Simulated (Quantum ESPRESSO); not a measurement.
```
CELL_PARAMETERS angstrom
      0.00000     5.75174     5.58089
      5.75174     0.00000     5.58089
      5.75174     5.75174     0.00000
ATOMIC_POSITIONS crystal
  K  0.50000 0.50000 0.50000
  Cs 0.75000 0.75000 0.75000
  Cs 0.25000 0.25000 0.25000
  Sb 0.00000 0.00000 0.00000
  Cl 0.76690 0.23310 0.23310
  Cl 0.23310 0.76690 0.76690
  Cl 0.23310 0.76690 0.23310
  Cl 0.76690 0.23310 0.76690
  Cl 0.23655 0.23655 0.76345
  Cl 0.76345 0.76345 0.23655
```
The cell was made here from a computed Materials Project entry: strained by -2 % along the cube axis and by +1 % across it, atoms relaxed (PBE without dispersion, pw.x of a modified build of Quantum ESPRESSO, symmetry kept). The parent is Cs2KSbCl6 in Fm-3m; whether this form has been observed was not checked. Stability against distortions was not tested.

A lattice sum over point charges, one formal value an element (Cs +1, K +1, Sb +3, Cl -1), with no Sternheimer factor, costs far less than a self-consistent run. Taken along the main axis of each site's self-consistent tensor, it gives:

```csv
site,"V along that axis, point charges (a.u.)"
K (atom 1),-0.003
Sb (atom 4),-0.002
"Cl1 (atoms 5, 6, 7, 8)",0.039
"Cl2 (atoms 9, 10)",0.043
```

**Question.** How do the values of the PAW reconstruction of the field gradient on a scalar-relativistic PBE ground state (Quantum ESPRESSO, JTH datasets) compare?

**Answer.** 
```
site  Vzz, PAW (a.u.)  PAW over point charges
----  ---------------  ----------------------
K              -0.083                       –
Sb             -0.189                       –
Cl1             1.016                      26
Cl2             0.983                      23
```
  Cores are frozen. Against all-electron runs on small test molecules, this scheme's |Vzz| missed by +10 % on K, −3 to −9 % on Cl. Sb had no test against all-electron runs. Spin–orbit coupling is left out, a limit on Sb.
